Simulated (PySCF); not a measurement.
Gas-phase reaction: 2 B(CH₃)₃ + 3 C₄H₆ (butadiene) ⇌ B₂H₆ + 6 C₃H₅ (allyl)

Energies from PySCF, thermal terms from the rigid-rotor harmonic-oscillator model, ideal gas at 1 bar. † marks an energy on the PBE0/def2-TZVP geometry and frequencies; other levels use their own. Open shells (unrestricted): C₃H₅ (allyl) (multiplicity 2); the rest are closed-shell singlets. B3LYP is the form with VWN-RPA correlation.

PBE/def2-SVP gives ΔH°(298 K) = 902 kJ.

**Question.** What do B3LYP/def2-TZVP†, LDA/def2-TZVP†, PBE0/def2-QZVP† give?

**Answer.** B3LYP/def2-TZVP†: 844 kJ; LDA/def2-TZVP†: 1029 kJ; PBE0/def2-QZVP†: 871 kJ. For scale, ΔH°(298 K) is 902 kJ at this level, 942 kJ at ωB97M-V/def2-TZVP†, and runs from 513 to 1131 kJ over the 18 levels computed († marks an energy on the PBE0/def2-TZVP geometry).
